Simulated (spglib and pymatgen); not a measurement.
```cif
data_Ge16Ho8Ir8
_chemical_formula_sum 'Ho8 Ge16 Ir8'
_space_group_name_H-M_alt 'Immm'
_space_group_IT_number 71
_space_group_name_Hall '-I 2 2'
_cell_length_a 4.24777
_cell_length_b 8.81838
_cell_length_c 16.02770
_cell_angle_alpha 90.000
_cell_angle_beta 90.000
_cell_angle_gamma 90.000
loop_
_atom_site_label
_atom_site_type_symbol
_atom_site_symmetry_multiplicity
_atom_site_Wyckoff_symbol
_atom_site_fract_x
_atom_site_fract_y
_atom_site_fract_z
_atom_site_occupancy
Ho1 Ho 4 j 0.00000 0.50000 0.20580 1
Ho2 Ho 4 g 0.00000 0.25970 0.00000 1
Ge1 Ge 8 l 0.00000 0.15336 0.20112 1
Ge2 Ge 4 i 0.00000 0.00000 0.42345 1
Ge3 Ge 4 j 0.50000 0.00000 0.07708 1
Ir1 Ir 8 l 0.00000 0.25084 0.35499 1
```

### Question
Which lines does a powder of this crystal give with Cu Kα1 radiation (λ = 1.54056 Å)?

### Answer
Simulated powder pattern, Cu Kα1, λ = 1.54056 Å (kinematic, ideal powder, no thermal factors, no anomalous dispersion; the 30 strongest lines at most, above 1 %, up to 2θ = 90°):

```json
[
 {"2θ (°)": "11.03", "d (Å)": "8.014", "I/Imax (%)": "11", "hkl": "(002)"},
 {"2θ (°)": "20.12", "d (Å)": "4.409", "I/Imax (%)": "19", "hkl": "(020)"},
 {"2θ (°)": "21.63", "d (Å)": "4.106", "I/Imax (%)": "5.3", "hkl": "(101)"},
 {"2θ (°)": "26.79", "d (Å)": "3.325", "I/Imax (%)": "15", "hkl": "(103)"},
 {"2θ (°)": "30.11", "d (Å)": "2.965", "I/Imax (%)": "5.4", "hkl": "(024)"},
 {"2θ (°)": "33.52", "d (Å)": "2.671", "I/Imax (%)": "7.7", "hkl": "(006)"},
 {"2θ (°)": "33.73", "d (Å)": "2.655", "I/Imax (%)": "100", "hkl": "(123)"},
 {"2θ (°)": "34.81", "d (Å)": "2.575", "I/Imax (%)": "9.1", "hkl": "(033)"},
 {"2θ (°)": "35.04", "d (Å)": "2.559", "I/Imax (%)": "51", "hkl": "(105)"},
 {"2θ (°)": "37.17", "d (Å)": "2.417", "I/Imax (%)": "7.7", "hkl": "(130)"},
 {"2θ (°)": "38.88", "d (Å)": "2.314", "I/Imax (%)": "15", "hkl": "(132)"},
 {"2θ (°)": "39.41", "d (Å)": "2.285", "I/Imax (%)": "28", "hkl": "(026)"},
 {"2θ (°)": "40.90", "d (Å)": "2.205", "I/Imax (%)": "22", "hkl": "(040)"},
 {"2θ (°)": "41.65", "d (Å)": "2.166", "I/Imax (%)": "5.7", "hkl": "(035)"},
 {"2θ (°)": "42.53", "d (Å)": "2.124", "I/Imax (%)": "36", "hkl": "(200)"},
 {"2θ (°)": "44.94", "d (Å)": "2.016", "I/Imax (%)": "7.5", "hkl": "(107)"},
 {"2θ (°)": "49.57", "d (Å)": "1.837", "I/Imax (%)": "20", "hkl": "(143)"},
 {"2θ (°)": "49.70", "d (Å)": "1.833", "I/Imax (%)": "5.9", "hkl": "(127)"},
 {"2θ (°)": "49.96", "d (Å)": "1.824", "I/Imax (%)": "13", "hkl": "(028)"},
 {"2θ (°)": "54.93", "d (Å)": "1.670", "I/Imax (%)": "9.7", "hkl": "(145)"},
 {"2θ (°)": "55.94", "d (Å)": "1.642", "I/Imax (%)": "8.0", "hkl": "(109)"},
 {"2θ (°)": "59.36", "d (Å)": "1.556", "I/Imax (%)": "17", "hkl": "(226)"},
 {"2θ (°)": "60.48", "d (Å)": "1.530", "I/Imax (%)": "14", "hkl": "(240)"},
 {"2θ (°)": "67.65", "d (Å)": "1.384", "I/Imax (%)": "11", "hkl": "(228)+(161)"},
 {"2θ (°)": "69.92", "d (Å)": "1.344", "I/Imax (%)": "19", "hkl": "(163)"},
 {"2θ (°)": "71.58", "d (Å)": "1.317", "I/Imax (%)": "4.9", "hkl": "(149)"},
 {"2θ (°)": "71.68", "d (Å)": "1.315", "I/Imax (%)": "11", "hkl": "(1 2 11)"},
 {"2θ (°)": "72.21", "d (Å)": "1.307", "I/Imax (%)": "11", "hkl": "(323)"},
 {"2θ (°)": "72.99", "d (Å)": "1.295", "I/Imax (%)": "6.0", "hkl": "(305)"},
 {"2θ (°)": "81.08", "d (Å)": "1.185", "I/Imax (%)": "4.9", "hkl": "(068)"}
]
```

Structure: Materials Project mp-17794, relaxed with DFT. Worked out with spglib and pymatgen to 0.01 Å.
